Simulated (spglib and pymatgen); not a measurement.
## Ce3Ni2Ge7 in Cmmm

Space group Cmmm (No. 65); a = 4.262 Å, b = 25.280 Å, c = 4.283 Å, α = β = γ = 90.00°

| atom | site | symmetry | x | y | z |
|---|---|---|---|---|---|
| Ce | 4j | m2m | 0.5000 | 0.1849 | 0.5000 |
| Ce | 2a | mmm | 0.0000 | 0.0000 | 0.0000 |
| Ni | 4i | m2m | 0.0000 | 0.1287 | 0.0000 |
| Ge | 4i | m2m | 0.0000 | 0.4118 | 0.0000 |
| Ge | 4i | m2m | 0.0000 | 0.2221 | 0.0000 |
| Ge | 4j | m2m | 0.5000 | 0.4116 | 0.5000 |
| Ge | 2c | mmm | 0.0000 | 0.5000 | 0.5000 |

Question: Describe the stacking of atomic layers parallel to (100) and the surface mesh of an ideal cut.

Answer: Surface mesh 4.283 Å × 25.280 Å, angle 90.0°, area 108.27 Å². The stacking repeats (up to a lateral shift) every 2.131 Å. Layers (atoms within 0.1 Å grouped), per mesh:

```tsv
layer	height (Å)	atoms	gap to next (Å)
1	0.00	Ce3 Ge7 Ni2	2.13
```

Structure: Materials Project mp-1213875, relaxed with DFT. Analysis: spglib and pymatgen, 0.01 Å.
